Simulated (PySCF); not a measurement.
Gas-phase reaction: 3 CH2F + 2 C2HF + C3H7 (i-propyl) → 5 CH2CHF

Energies from PySCF (xtb for GFN2), thermal terms from the rigid-rotor harmonic-oscillator model, ideal gas at 1 bar. † marks an energy on the PBE0/def2-TZVP geometry and frequencies; other levels use their own. 6-31G* has spherical d functions here. Open shells (unrestricted): CH2F (multiplicity 2), C3H7 (i-propyl) (multiplicity 2); the rest are closed-shell singlets. GFN2 has no spin-polarisation term. B3LYP is the form with VWN-RPA correlation. CH2F: computed as isolated molecules; such fragments, hydroxides, amides, oligomers or adducts are transient or little studied in the gas.

| level | ΔH°(298 K), kJ |
|---|---|
| B3LYP/def2-TZVP† | -887 |
| BLYP/def2-TZVP† | -886 |
| GFN2-xTB | (withheld) |
| HF/6-31G* | (withheld) |
| HF/def2-TZVP† | -703 |
| PBE0/def2-SVP† | (withheld) |
| PBE0/def2-TZVP | (withheld) |
| r2SCAN/def2-TZVP† | -863 |
| ωB97M-V/def2-TZVP† | -921 |
| ωB97X-V/def2-TZVP† | -907 |

Question: What belongs in the gaps?

Answer: 
- GFN2-xTB, ΔH°(298 K), kJ: -930
- HF/6-31G*, ΔH°(298 K), kJ: -704
- PBE0/def2-SVP†, ΔH°(298 K), kJ: -886
- PBE0/def2-TZVP, ΔH°(298 K), kJ: -883
